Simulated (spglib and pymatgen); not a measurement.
DyZnCuAs₂ structure problem

A powder of DyZnCuAs2 is trigonal.

Simulated powder pattern, Cu Kα, λ = 1.54184 Å (kinematic, ideal powder, no thermal factors, no anomalous dispersion; the 18 strongest lines at most, above 1 %, up to 2θ = 90°):

```json
[
 {"2θ (°)": "13.15", "I/Imax (%)": "9.0"},
 {"2θ (°)": "28.28", "I/Imax (%)": "100"},
 {"2θ (°)": "36.69", "I/Imax (%)": "81"},
 {"2θ (°)": "40.19", "I/Imax (%)": "10"},
 {"2θ (°)": "43.90", "I/Imax (%)": "69"},
 {"2θ (°)": "47.88", "I/Imax (%)": "29"},
 {"2θ (°)": "53.04", "I/Imax (%)": "18"},
 {"2θ (°)": "58.50", "I/Imax (%)": "21"},
 {"2θ (°)": "60.85", "I/Imax (%)": "5.5"},
 {"2θ (°)": "61.02", "I/Imax (%)": "17"},
 {"2θ (°)": "66.96", "I/Imax (%)": "10"},
 {"2θ (°)": "71.23", "I/Imax (%)": "14"},
 {"2θ (°)": "72.49", "I/Imax (%)": "5.7"},
 {"2θ (°)": "75.47", "I/Imax (%)": "9.4"},
 {"2θ (°)": "75.93", "I/Imax (%)": "19"},
 {"2θ (°)": "80.69", "I/Imax (%)": "11"},
 {"2θ (°)": "83.58", "I/Imax (%)": "11"},
 {"2θ (°)": "86.29", "I/Imax (%)": "4.6"}
]
```

### Question
Index the lines and give the lattice centring and cell parameters.

### Answer
Centring P, a = 4.125 Å, b = 4.125 Å, c = 6.731 Å, α = 90.00°, β = 90.00°, γ = 120.00°. Lines: 13.15° (0001), 28.28° (0 1 -1 1)+(1 0 -1 1), 36.69° (0 1 -1 2)+(1 0 -1 2), 40.19° (0003), 43.90° (1 1 -2 0), 47.88° (1 0 -1 3)+(0 1 -1 3), 53.04° (2 0 -2 1)+(0 2 -2 1), 58.50° (2 0 -2 2)+(0 2 -2 2), 60.85° (1 0 -1 4)+(0 1 -1 4), 61.02° (1 1 -2 3), 66.96° (0 2 -2 3)+(2 0 -2 3), 71.23° (1 2 -3 1)+(2 1 -3 1), 72.49° (1 1 -2 4), 75.47° (0 1 -1 5)+(1 0 -1 5), 75.93° (1 2 -3 2)+(2 1 -3 2), 80.69° (3 0 -3 0), 83.58° (2 1 -3 3)+(1 2 -3 3), 86.29° (1 1 -2 5). The structure behind the pattern has space group P3m1 (No. 156); the lines alone need not fix it.

Coordinates from mp-1225053 of the Materials Project (computed, not measured). Analysis: spglib and pymatgen, 0.01 Å.
